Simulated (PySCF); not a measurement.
Gas-phase reaction: Si2O2 + 2 SiF4 + O2 ⇌ 4 SiOF2

Energies from PySCF, thermal terms from the rigid-rotor harmonic-oscillator model, ideal gas at 1 bar. † marks an energy on the PBE0/def2-TZVP geometry and frequencies. CCSD(T) freezes the core. Open shells (unrestricted): O2 (multiplicity 3); the rest are closed-shell singlets. Si2O2, SiOF2: computed as isolated molecules; such fragments, hydroxides, amides, oligomers or adducts are transient or little studied in the gas. CCSD(T) isn't extrapolated to the basis-set limit.

```
level              ΔH°(298 K), kJ
-----------------  --------------
BLYP/def2-TZVP†                 ?
CCSD(T)/def2-SVP†             131
PBE/def2-TZVP†                 25
PBE0/def2-SVP†                  ?
r2SCAN/def2-TZVP†              39
```

Q: Complete the blanks.

A: 
- BLYP/def2-TZVP†, ΔH°(298 K), kJ: -4
- PBE0/def2-SVP†, ΔH°(298 K), kJ: 147
